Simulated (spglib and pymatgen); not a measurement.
This cell was written in a non-standard basis with a shifted origin.

```cif
data_H8B2KNa
_chemical_formula_sum 'B2 H8 K1 Na1'
_space_group_name_H-M_alt 'P 1'
_space_group_IT_number 1
_cell_length_a 9.06964
_cell_length_b 4.53117
_cell_length_c 15.04581
_cell_angle_alpha 98.660
_cell_angle_beta 138.958
_cell_angle_gamma 119.973
loop_
_space_group_symop_operation_xyz
  'x, y, z'
loop_
_atom_site_label
_atom_site_type_symbol
_atom_site_fract_x
_atom_site_fract_y
_atom_site_fract_z
_atom_site_occupancy
B1 B 0.49327 0.08899 0.27598 1
B2 B 0.98169 0.06583 0.25282 1
H1 H 0.08890 0.79382 0.60104 1
H2 H 0.32936 0.14094 0.22127 1
H3 H 0.35892 0.71363 0.41419 1
H4 H 0.38605 0.36099 0.92776 1
H5 H 0.03719 0.17684 0.36383 1
H6 H 0.14559 0.01387 0.30753 1
H7 H 0.43776 0.97798 0.16497 1
H8 H 0.11603 0.44118 0.11461 1
K1 K 0.73748 0.57741 0.76440 1
Na1 Na 0.23748 0.57741 0.76440 1
```

Question: What is the symmetry of this crystal? Give space group, standard cell and sites.

Answer: Trigonal, point group -3, Pearson symbol hR12; the primitive cell holds 12 atoms. Sites, in one of the equivalent choices of origin:

Space group R-3, hexagonal axes (No. 148); a = 4.5312 Å, b = 4.5312 Å, c = 22.2249 Å, α = 90.00°, β = 90.00°, γ = 120.00°

| atom | site | symmetry | x | y | z |
|---|---|---|---|---|---|
| K | 3b | -3. | 0.0000 | 0.0000 | 0.5000 |
| Na | 3a | -3. | 0.0000 | 0.0000 | 0.0000 |
| B | 6c | 3. | 0.0000 | 0.0000 | 0.2558 |
| H | 6c | 3. | 0.0000 | 0.0000 | 0.2003 |
| H | 18f | 1 | 0.0910 | 0.2887 | 0.2740 |

Structure: Materials Project mp-568428, relaxed with DFT. Analysis: spglib and pymatgen, 0.01 Å.
